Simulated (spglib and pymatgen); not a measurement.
Space group Pm-3m (No. 221); a = b = c = 3.846 Å, α = β = γ = 90.00°

```tsv
atom	site	symmetry	x	y	z
Pr	1b	m-3m	0.5000	0.5000	0.5000
Hg	1a	m-3m	0.0000	0.0000	0.0000
```

Problem. What layers does a cut along (110) meet, and what is the surface unit cell?

Solution. Surface mesh 3.846 Å × 5.439 Å, angle 90.0°, area 20.92 Å². The stacking repeats (up to a lateral shift) every 2.719 Å. Layers (atoms within 0.1 Å grouped), per mesh:

```tsv
layer	height (Å)	atoms	gap to next (Å)
1	0.00	Hg Pr	2.72
```

Structure: Materials Project mp-11469, relaxed with DFT. Worked out with spglib and pymatgen to 0.01 Å.
